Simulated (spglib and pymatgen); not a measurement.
Rb2NaSbF6: cubic, a = 9.0636 Å, b = 9.0636 Å, c = 9.0636 Å, α = 90.00°, β = 90.00°, γ = 90.00°.

Give the spacings of the planes (332) and (221) and the angle between them.

d(332) = 1.932 Å, d(221) = 3.021 Å, angle between normals 5.8°; both lie in the zone [-1 1 0].

Give the spacings of the planes (0 -1 2) and (323) and the angle between them.

d(0 -1 2) = 4.053 Å, d(323) = 1.932 Å, angle between normals 67.6°; both lie in the zone [-7 6 3].

Compute d for (313) and (3 -2 2) and their interplanar angle.

d(313) = 2.079 Å, d(3 -2 2) = 2.198 Å, angle between normals 43.7°; both lie in the zone [8 3 -9].

The structure is the DFT-relaxed one (GGA, GGA+U or r2SCAN) of Materials Project entry mp-989541. Analysis: spglib and pymatgen, 0.01 Å.
